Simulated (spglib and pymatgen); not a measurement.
Space group P-6m2 (No. 187); a = b = 6.0122 Å, c = 11.0489 Å, α = β = 90.00°, γ = 120.00°

```
atom  site  symmetry       x       y       z
----  ----  --------  ------  ------  ------
Ba      2g       3m.  0.0000  0.0000  0.3307
Ba      2i       3m.  0.6667  0.3333  0.2034
Ba      1c      -6m2  0.3333  0.6667  0.0000
Ga      3k       mm2  0.5140  0.0280  0.5000
Ga      2h       3m.  0.3333  0.6667  0.3288
Sn      1a      -6m2  0.0000  0.0000  0.0000
```

The cell is strained by +2 % along [001]; perpendicular directions and fractional coordinates are kept.

Task: Give the symmetry of the changed crystal and its independent sites.

Result: Hexagonal, point group -6m2 (order 12, from 12), Pearson symbol hP11. Sites in one of the equivalent settings:

Space group P-6m2 (No. 187); a = b = 6.0122 Å, c = 11.2699 Å, α = β = 90.00°, γ = 120.00°

```
atom  site  symmetry       x       y       z
----  ----  --------  ------  ------  ------
Ba      2g       3m.  0.0000  0.0000  0.3307
Ba      2i       3m.  0.6667  0.3333  0.2034
Ba      1c      -6m2  0.3333  0.6667  0.0000
Ga      3k       mm2  0.5140  0.0280  0.5000
Ga      2h       3m.  0.3333  0.6667  0.3288
Sn      1a      -6m2  0.0000  0.0000  0.0000
```

The structure is the DFT-relaxed one (GGA, GGA+U or r2SCAN) of Materials Project entry mp-568967. (spglib and pymatgen; tolerance 0.01 Å.)
